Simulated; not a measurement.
DFT, PBE, plane waves, the program's default PAW files: Cu(100) slab of 4 layers, 1x1, S adatom, atoms displaced (Cu4S), unrelaxed, 5 atoms. Basis and mesh were picked for this test and aren't claimed converged.

```json
{
 "cell": "2.56, 2.56, 17.02 Å; 90, 90, 90°",
 "distance_to_the_nearest_atom": "2.08 to 2.56 Å",
 "task": "single point",
 "k mesh": "10×10×1",
 "hamiltonian.xc": "pbe",
 "kind_of_files": "paw",
 "scf.occupations.method": "fermi_dirac",
 "scf.occupations.width": "0.1 eV",
 "output.forces": "true",
 "binding of workers (--pin)": "off",
 "k-point pools (--kpoint-pools)": "1",
 "memory maximum (--max-ram)": "8GiB",
 "accuracy": "medium (default)",
 "basis.precision": "auto (default)",
 "basis.xc_grid": "2 (default)",
 "scf.eigensolver.kind": "auto (default)",
 "scf.convergence.dr2_threshold": "1e-07 (default)",
 "scf.lower_state_search": "light (default)",
 "k-points after symmetry": "52",
 "bands_at_the_start": "47",
 "electrons": "82",
 "plane waves at Γ": "2205",
 "cutoff (eV)": "420",
 "FFT grid": "18×18×120",
 "symmetry_operations": "1"
}
```

Settings of this run: scf.mixing.algorithm = auto, scf.mixing.preconditioner = kerker, scf.algorithm = auto; 4 threads.

```tsv
iteration	dr2 (eV)	Hψ
1	1.23e-1	10184
2	2.79e-2	4285
3	3.15e-2	3593
4	9.64e-3	2476
5	4.82e-3	2597
6	2.99e-3	2983
7	2.26e-3	3150
8	1.52e-3	2932
9	1.48e-3	3695
10	9.95e-4	3329
11	5.68e-4	3440
12	5.35e-4	3389
13	4.29e-4	3044
14	2.95e-4	2514
15	2.38e-4	3291
16	2.06e-4	3018
17	1.10e-4	2541
18	4.70e-5	3081
19	7.92e-5	3530
20	6.46e-5	3353
21	2.46e-5	3520
22	4.53e-5	3283
23	1.58e-5	2687
24	2.16e-5	3075
25	3.40e-6	3429
26	4.84e-6	3627
27	2.49e-6	3530
28	1.89e-6	3640
29	1.34e-6	3609
30	6.95e-7	3289
31	3.12e-7	3680
32	7.19e-8	9800
```

It converged after 32 SCF iterations (all cycles of the run, searches included).

Problem. The cycle is slow. Which setting should be changed?

Solution. One answer among several that fit: scf.mixing.preconditioner = auto (default) (9 SCF iterations (all cycles of the run, searches included)) or scf.mixing.preconditioner = ldos (9 SCF iterations (all cycles of the run, searches included)), all else kept. The other changes of this size gave: scf.mixing.preconditioner = local_kerker (13); scf.mixing.preconditioner = none (14); scf.mixing.preconditioner = kerker_dos (22); scf.mixing.algorithm = broyden (27). With more settings changed, the fewest of all runs of this system: scf.mixing.preconditioner = auto (default), scf.algorithm = direct_min (6). The first change moves the result by: energy under 0.001 meV/atom, forces (largest component) 0.088 meV/Å. Counts are of single runs.

Keys are those of the program.
